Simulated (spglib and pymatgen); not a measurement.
Space group I4₁md (No. 109); a = b = 6.3469 Å, c = 5.9562 Å, α = β = γ = 90.00°

| atom | site | symmetry | x | y | z |
|---|---|---|---|---|---|
| As | 4a | 2mm. | 0.0000 | 0.0000 | 0.4947 |
| Rh | 4a | 2mm. | 0.0000 | 0.0000 | 0.0065 |
| O | 8b | .m. | 0.3099 | 0.0000 | 0.4810 |
| O | 8b | .m. | 0.3123 | 0.0000 | 0.0183 |

Question: Decompose the zone-centre vibrations into irreducible representations and say which are IR or Raman active.

Answer: Point group 4mm, 12 atoms in the primitive cell, 36 modes. Γ = 6A1 + 2A2 + 6B1 + 2B2 + 10E. Acoustic: A1 + E. IR active: 5A1 + 9E. Raman active: 5A1 + 6B1 + 2B2 + 9E. Silent: 2A2. (Labels as in phonopy's character tables, standard setting.)

Structure: Materials Project mp-760507, relaxed with DFT. By spglib and pymatgen, symprec 0.01 Å.
